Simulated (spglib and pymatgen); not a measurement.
## Cs$_{2}$MnF$_{5}$ in P4/mmm

Space group P4/mmm (No. 123); a = b = 6.344 Å, c = 4.269 Å, α = β = γ = 90.00°

```csv
atom,site,symmetry,x,y,z
Cs,2e,mmm.,0.0000,0.5000,0.5000
Mn,1a,4/mmm,0.0000,0.0000,0.0000
F,4j,m.2m,0.2080,0.2080,0.0000
F,1b,4/mmm,0.0000,0.0000,0.5000
```

**Question.** Do the factor-group analysis of the Γ-point phonons.

**Answer.** Point group 4/mmm, 8 atoms in the primitive cell, 24 modes. Γ = A1g + A2g + B1g + B2g + Eg + 4A2u + B1u + B2u + 6Eu. Acoustic: A2u + Eu. IR active: 3A2u + 5Eu. Raman active: A1g + B1g + B2g + Eg. Silent: A2g + B1u + B2u. (Labels as in phonopy's character tables, standard setting.)

The structure is the DFT-relaxed one (GGA, GGA+U or r2SCAN) of Materials Project entry mp-555223. By spglib and pymatgen, symprec 0.01 Å.
